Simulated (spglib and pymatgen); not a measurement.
## SrLi₂SiO₄ in P3₁21

Space group P3₁21 (No. 152); a = b = 5.081 Å, c = 12.581 Å, α = β = 90.00°, γ = 120.00°

| atom | site | symmetry | x | y | z |
|---|---|---|---|---|---|
| Li | 6c | 1 | 0.4080 | 0.0721 | 0.0787 |
| Sr | 3b | .2. | 0.5807 | 0.5807 | 0.5000 |
| Si | 3a | .2. | 0.7227 | 0.7227 | 0.0000 |
| O | 6c | 1 | 0.4852 | 0.0358 | 0.4397 |
| O | 6c | 1 | 0.7610 | 0.0666 | 0.0040 |

In the conventional cell, repeated periodically, the Si atom at (0.7227, 0.7227, 0.0000) of the first cell is removed; no atom relaxes.

Give the symmetry of the changed crystal and its independent sites.

Monoclinic, point group 2 (order 2, from 6), Pearson symbol mS46. (No energy is implied.) Sites in one of the equivalent settings:

Space group C2 (No. 5); a = 8.801 Å, b = 5.081 Å, c = 12.581 Å, α = β = γ = 90.00°

| atom | site | symmetry | x | y | z |
|---|---|---|---|---|---|
| Li | 4c | 1 | 0.4640 | 0.1281 | 0.2546 |
| Li | 4c | 1 | 0.1680 | 0.2400 | 0.0787 |
| Li | 4c | 1 | 0.2040 | 0.1319 | 0.5879 |
| Sr | 4c | 1 | 0.2097 | 0.2097 | 0.8333 |
| Sr | 2b | 2 | 0.5000 | 0.0807 | 0.5000 |
| Si | 4c | 1 | 0.1387 | 0.1387 | 0.3333 |
| O | 4c | 1 | 0.0179 | 0.5327 | 0.1064 |
| O | 4c | 1 | 0.2247 | 0.2605 | 0.4397 |
| O | 4c | 1 | 0.2426 | 0.2068 | 0.2270 |
| O | 4c | 1 | 0.3472 | 0.4138 | 0.0040 |
| O | 4c | 1 | 0.0333 | 0.2723 | 0.6706 |
| O | 4c | 1 | 0.1195 | 0.8139 | 0.3373 |

Structure: Materials Project mp-1191141, relaxed with DFT. By spglib and pymatgen, symprec 0.01 Å.
